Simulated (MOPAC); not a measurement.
Input for MOPAC: AM1 on NaH-, 2S+1 = 2, a spin state set in the input, which need not be the lowest, a point of a bond scan (R = 1.938 Å). Charge -1.

```
AM1 1SCF PRECISE CHARGE=-1 UHF MS=0.5 THREADS=1
HNa

H      0.00000000 1     0.00000000 1     0.00000000 1
Na     0.00000000 1     0.00000000 1     1.93805700 1
```

It printed:

```
*******************************************************************************
 **                                                                           **
 **                              MOPAC v23.2.5                                **
 **                                                                           **
 *******************************************************************************
 ** MOPAC's Digital Object Identifier: https://doi.org/10.5281/zenodo.6511958 **
 **                                                                           **
 ** Please cite the open-source release paper for use of this MOPAC version:  **
 ** J. E. Moussa and J. J. P. Stewart (2026)                                  **
 ** MOPAC: An open-source semiempirical molecular orbital program             **
 ** J. Open Source Softw., 11(119), 8025, https://doi.org/10.21105/joss.08025 **
 *******************************************************************************

                              AM1 CALCULATION RESULTS

 *******************************************************************************
 *  AM1        - The AM1 Hamiltonian to be used
 *  UHF        - UNRESTRICTED HARTREE-FOCK CALCULATION
 *
 *
 *
 *                 CHARGE ON SYSTEM = -1
 *
 *
 *
 *  MS=        - IN MECI, MAGNETIC COMPONENT OF SPIN =  0.5
 *  PRECISE    - TIGHTER CRITERIA TO BE USED
 *  1SCF       - DO 1 SCF AND THEN STOP
 *  THREADS=1  - MULTI-THREADING NOT USED
 *  T=         - A TIME OF 172800.0 SECONDS REQUESTED
 *  DUMP=N     - RESTART FILE WRITTEN EVERY 7200.0 SECONDS REQUESTED
 *******************************************************************************
AM1 1SCF PRECISE CHARGE=-1 UHF MS=0.5 THREADS=1
 HNa

   ATOM   CHEMICAL          X               Y               Z
  NUMBER   SYMBOL      (ANGSTROMS)     (ANGSTROMS)     (ANGSTROMS)

     1       H          0.00000000  *   0.00000000  *   0.00000000  *
     2      Na          0.00000000  *   0.00000000  *   1.93805700  *



          CARTESIAN COORDINATES

    NO.       ATOM           X           Y           Z

     1         H          0.0000      0.0000      0.0000
     2        Na          0.0000      0.0000      1.9381

  H: (AM1): M.J.S. DEWAR ET AL, J. AM. CHEM. SOC. 107 3902-3909 (1985)
 Na: (AM1): J. J. P. STEWART, J. MOL. MOD., 10, 155-164 (2004)

           Empirical Formula: H Na  =     2 atoms



      MOLECULAR POINT GROUP   :   C*v


          UHF CALCULATION, NO. OF ALPHA ELECTRONS =    2
                           NO. OF BETA  ELECTRONS =    1

 -------------------------------------------------------------------------------
 AM1 1SCF PRECISE CHARGE=-1 UHF MS=0.5 THREADS=1
 HNa



     1SCF WAS SPECIFIED, SO BFGS WAS NOT USED
     SCF FIELD WAS ACHIEVED


                              AM1 CALCULATION
                                                       MOPAC v23.2.5 Linux




          FINAL HEAT OF FORMATION =         16.57106 KCAL/MOL =      69.33333 KJ/MOL


          COSMO AREA              =         90.26 SQUARE ANGSTROMS
          COSMO VOLUME            =         80.43 CUBIC ANGSTROMS

          IONIZATION POTENTIAL    =          1.079472 EV
          ALPHA SOMO LUMO (EV)    =         -1.079  4.157
          BETA  SOMO LUMO (EV)    =         -3.458  7.025
          NO. OF ALPHA ELECTRONS  =          2
          NO. OF BETA  ELECTRONS  =          1
          MOLECULAR WEIGHT        =         23.9977         POINT GROUP:  C*v

          MOLECULAR DIMENSIONS (Angstroms)

            Atom       Atom       Distance
           Na     2    H     1     1.93806
           Na     2    H     1     0.00000
            H     1   Na     2     0.00000


          SCF CALCULATIONS        =          1





   ATOM   CHEMICAL          X               Y               Z
  NUMBER   SYMBOL      (ANGSTROMS)     (ANGSTROMS)     (ANGSTROMS)

     1       H          0.00000000  *   0.00000000  *   0.00000000  *
     2      Na          0.00000000  *   0.00000000  *   1.93805700  *

                             CARTESIAN COORDINATES

   1    H        0.000000000     0.000000000     0.000000000
   2   Na        0.000000000     0.000000000     1.938057000


           Empirical Formula: H Na  =     2 atoms



      MOLECULAR POINT GROUP   :   C*v


          ALPHA EIGENVALUES
  -3.64589  -1.07947   4.15675   4.15675   9.77793


           BETA EIGENVALUES
  -3.45799   7.02536   7.02536   7.21846  11.54890


              NET ATOMIC CHARGES AND DIPOLE CONTRIBUTIONS

  ATOM NO.   TYPE          CHARGE      No. of ELECS.   s-Pop       p-Pop
    1          H          -0.311892        1.3119     1.31189
    2         Na          -0.688108        1.6881     1.01863     0.66948
 DIPOLE           X         Y         Z       TOTAL
 POINT-CHG.     0.000     0.000     2.512     2.512
 HYBRID         0.000     0.000    -1.111     1.111
 SUM            0.000     0.000     1.401     1.401


          ATOMIC ORBITAL ELECTRON POPULATIONS

     Atom    s        px        py        pz
    1  H   1.31189
    2 Na   1.01863   0.00000   0.00000   0.66948


                    (SZ)    =    0.500000
                    (S**2)  =    0.773424


          ATOMIC ORBITAL SPIN POPULATIONS

    Atom   Total    s     px     py     pz
         Atomic
    1  H -0.1215 -0.122
    2 Na  1.1215  0.687  0.000  0.000  0.435

 **********************
 *                    *
 * JOB ENDED NORMALLY *
 *                    *
 **********************




 == MOPAC DONE ==
```

The run finished.

Cost: roughly 0.03 core-seconds.
